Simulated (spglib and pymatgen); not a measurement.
K3CrF6: one structure

Data:

```cif
data_CrF6K3
_chemical_formula_sum 'K3 Cr1 F6'
_space_group_name_H-M_alt 'P 1'
_space_group_IT_number 1
_cell_length_a 6.16093
_cell_length_b 6.16093
_cell_length_c 6.16093
_cell_angle_alpha 60.000
_cell_angle_beta 60.000
_cell_angle_gamma 60.000
loop_
_space_group_symop_operation_xyz
  'x, y, z'
loop_
_atom_site_label
_atom_site_type_symbol
_atom_site_fract_x
_atom_site_fract_y
_atom_site_fract_z
_atom_site_occupancy
K1 K 0.25000 0.25000 0.25000 1
K2 K 0.75000 0.75000 0.75000 1
K3 K 0.50000 0.50000 0.50000 1
Cr1 Cr 0.00000 0.00000 0.00000 1
F1 F 0.78111 0.21889 0.21889 1
F2 F 0.21889 0.78111 0.78111 1
F3 F 0.21889 0.78111 0.21889 1
F4 F 0.78111 0.21889 0.78111 1
F5 F 0.21889 0.21889 0.78111 1
F6 F 0.78111 0.78111 0.21889 1
```

### Question
What is the symmetry of this crystal? Give space group, standard cell and sites.

### Answer
Cubic, point group m-3m, Pearson symbol cF40; the primitive cell holds 10 atoms. Sites, in one of the equivalent choices of origin:

Space group Fm-3m (No. 225); a = b = c = 8.713 Å, α = β = γ = 90.00°

| atom | site | symmetry | x | y | z |
|---|---|---|---|---|---|
| K | 8c | -43m | 0.2500 | 0.2500 | 0.2500 |
| K | 4b | m-3m | 0.5000 | 0.5000 | 0.5000 |
| Cr | 4a | m-3m | 0.0000 | 0.0000 | 0.0000 |
| F | 24e | 4m.m | 0.0000 | 0.0000 | 0.2189 |

Structure: Materials Project mp-1111695, relaxed with DFT. (spglib and pymatgen; tolerance 0.01 Å.)
